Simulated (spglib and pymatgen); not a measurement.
## Rb2PtC2 in P-3m1

Space group P-3m1 (No. 164); a = b = 5.406 Å, c = 5.201 Å, α = β = 90.00°, γ = 120.00°

```json
[
 {"atom": "Rb", "site": "2d", "symmetry": "3m.", "x": "0.3333", "y": "0.6667", "z": "0.2809"},
 {"atom": "Pt", "site": "1a", "symmetry": "-3m.", "x": "0.0000", "y": "0.0000", "z": "0.0000"},
 {"atom": "C", "site": "2c", "symmetry": "3m.", "x": "0.0000", "y": "0.0000", "z": "0.3779"}
]
```

Problem. Do the factor-group analysis of the Γ-point phonons.

Solution. Point group -3m, 5 atoms in the primitive cell, 15 modes. Γ = 2A1g + 2Eg + 3A2u + 3Eu. Acoustic: A2u + Eu. IR active: 2A2u + 2Eu. Raman active: 2A1g + 2Eg. Silent: none. (Labels as in phonopy's character tables, standard setting.)

Structure: Materials Project mp-10919, relaxed with DFT. (spglib and pymatgen; tolerance 0.01 Å.)
